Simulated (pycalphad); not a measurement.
## Effect of Cu content in Mg-Cu

Source of the numbers: pycalphad with the COST 507 light-alloy database (1999); pressure 1 atm. The data set is of 1999 and partly superseded. Phase fractions are per mole of atoms.

```tsv
alloy	liquidus (K)	first solid	solidus (K)	phases at 490 K
Mg-9.175Cu (wt.%)	891	hcp	760	hcp 0.89, CUMG2 0.11
Mg-24.74Cu (wt.%)	?	hcp	760	?
Mg-31.4Cu (wt.%)	775	hcp	760	hcp 0.55, CUMG2 0.45
Mg-42.94Cu (wt.%)	807	CUMG2	760	CUMG2 0.67, hcp 0.33
Mg-67.88Cu (wt.%)	889	LAVES_C15	826	CUMG2 0.66, LAVES_C15 0.34
```

**Question.** Fill in the missing entries.

**Answer.** 
- Mg-24.74Cu (wt.%), liquidus (K): 818
- Mg-24.74Cu (wt.%), phases at 490 K: hcp 0.66, CUMG2 0.34

Database names, with the compositions (at.%) that they take in these runs: CUMG2: Mg 67 Cu 33; LAVES_C15: Cu 64-67 Mg 33-36.
